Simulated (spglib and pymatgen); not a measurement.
# CaLaSi₄: one structure

```
CELL_PARAMETERS angstrom
     -2.18745     2.18745     6.69925
      2.18745    -2.18745     6.69925
      2.18745     2.18745    -6.69925
ATOMIC_POSITIONS crystal
  Ca 0.25000 0.75000 0.50000
  La 0.00000 0.00000 0.00000
  Si 0.66401 0.16401 0.50000
  Si 0.83599 0.33599 0.50000
  Si 0.58596 0.58596 0.00000
  Si 0.41404 0.41404 0.00000
```

Problem. Compute the reciprocal basis b1, b2, b3 (a_i·b_j = 2π δ_ij).

Solution. rows in 1/Å:
```
0.0000  1.4362  0.4689
1.4362  0.0000  0.4689
1.4362  1.4362  0.0000
```

Zone volume 1.935 Å⁻³.

Problem. How many irreducible k-points remain of a Γ-centred 14×14×14 mesh, with time reversal?

Solution. 244 of 2744.

Structure: Materials Project mp-1227055, relaxed with DFT. (spglib and pymatgen; tolerance 0.01 Å.)
